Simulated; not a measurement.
**A faulty run on liquid Li2CO3 at 1100 K (120 atoms)**

Program: an electronic-structure code. The cell: 20 C, 60 O and 40 Li.

The input, input.yaml:

```yaml
crystal:
  lattice:
    - [11.10465, 0.0, 0.0]
    - [0.0, 11.10465, 0.0]
    - [0.0, 0.0, 11.10465]
  atoms:
    - { symbol: C, position: [0.49024, 0.81837, 0.39216] }
    - { symbol: O, position: [0.56152, 0.86711, 0.31916] }
    - { symbol: O, position: [0.41153, 0.89266, 0.42016] }
    - { symbol: O, position: [0.49266, 0.71056, 0.41852] }
    - { symbol: C, position: [0.9336, 0.96586, 0.94675] }
    - { symbol: O, position: [0.88568, 0.00349, 0.85292] }
    - { symbol: O, position: [0.95829, 0.84898, 0.95661] }
    - { symbol: O, position: [0.99205, 0.03371, 0.02771] }
    - { symbol: C, position: [0.66938, 0.49657, 0.46055] }
    - { symbol: O, position: [0.75222, 0.56154, 0.42609] }
    - { symbol: O, position: [0.69535, 0.39066, 0.475] }
    - { symbol: O, position: [0.58342, 0.5349, 0.54257] }
    - { symbol: C, position: [0.24334, 0.58011, 0.35732] }
    - { symbol: O, position: [0.19932, 0.62618, 0.26433] }
    - { symbol: O, position: [0.23168, 0.61488, 0.45954] }
    - { symbol: O, position: [0.30751, 0.4857, 0.34335] }
    - { symbol: C, position: [0.59826, 0.12121, 0.06091] }
    - { symbol: O, position: [0.54774, 0.07326, 0.15438] }
    [... 96 atom lines left out ...]
    - { symbol: Li, position: [0.40895, 0.31975, 0.70315] }
    - { symbol: Li, position: [0.42249, 0.0053, 0.91177] }
    - { symbol: Li, position: [0.13969, 0.7346, 0.55722] }
    - { symbol: Li, position: [0.9381, 0.00192, 0.6599] }
    - { symbol: Li, position: [0.32033, 0.79168, 0.26841] }
    - { symbol: Li, position: [0.82439, 0.82049, 0.84535] }
kpoints:
  mp_grid: { grid: [1, 1, 1] }
hamiltonian:
  xc: b3-lyp
scf:
  occupations: { method: fixed }
  max_iter: 100
output:
  forces: true
```

The run is started by

```sh
$ dft run input.yaml --threads 4 --pin off --max-ram 8192MiB --backend cpu --events-out ev --progress --plain --runs-dir out
```

Log:

```text
Error: YAML parse error: error: line 130 column 7: hamiltonian.xc: unknown variant `b3-lyp`, expected one of `lda`, `lda-pw`, `pw92`, `pbe`, `pbesol`, `rpbe`, `revpbe`, `blyp`, `pbe0`, `revpbe0`, `b3lyp`, `b3lyp5`, `hse06`, `wpbeh`, `hiss`, `lc_wpbe`, `cam_b3lyp`, `hf`, `r2scan`, `r2scanh`, `r2scan0`, `r2scan50`
   --> <input>:130:7
    |
128 |   mp_grid: { grid: [1, 1, 1] }
129 | hamiltonian:
130 |   xc: b3-lyp
    |       ^ hamiltonian.xc: unknown variant `b3-lyp`, expected one of `lda`, `lda-pw`, `pw92`, `pbe`, `pbesol`, `rpbe`, `revpbe`, `blyp`, `pbe0`, `revpbe0`, `b3lyp`, `b3lyp5`, `hse06`, `wpbeh`, `hiss`, `lc_wpbe`, `cam_b3lyp`, `hf`, `r2scan`, `r2scanh`, `r2scan0`, `r2scan50`
131 | scf:
132 |   occupations: { method: fixed }
    |
```

Wall time 0.03 s (4 threads of Arm Neoverse V1, shared host); peak memory 0.021 GiB.

**Question.** What is wrong with this input, and how is it mended?

An unknown functional: hamiltonian.xc = "b3-lyp".

The fix is to type the functional by a name that the program lists.

The program refused it before any cycle.

[Logs are printed without paths, hosts, clocks, repeated set-up lines and the standing remarks that a program may print on its own settings, such as how far it seeks lower states.]

[Hosts, paths, dates, database ids (printed as entryN), source tags and the programs' standing remarks are cut or masked in the printed files.]
